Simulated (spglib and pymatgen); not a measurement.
SrTaNO$_{2}$: orthorhombic, a = 8.1103 Å, b = 8.2123 Å, c = 8.0427 Å, α = 90.00°, β = 90.00°, γ = 90.00°.

Problem. Compute d for (0 -2 3) and (-2 3 2) and their interplanar angle.

Solution. d(0 -2 3) = 2.245 Å, d(-2 3 2) = 1.976 Å, angle between normals 89.0°; both lie in the zone [-13 -6 -4].

Problem. Give the spacings of the planes (-1 2 1) and (-1 -1 2) and the angle between them.

Solution. d(-1 2 1) = 3.334 Å, d(-1 -1 2) = 3.299 Å, angle between normals 79.6°; both lie in the zone [513].

Problem. Compute d for (-1 -2 3) and (212) and their interplanar angle.

Solution. d(-1 -2 3) = 2.163 Å, d(212) = 2.697 Å, angle between normals 79.0°; both lie in the zone [-7 8 3].

Structure: Materials Project mp-2583419, relaxed with DFT. Worked out with spglib and pymatgen to 0.01 Å.
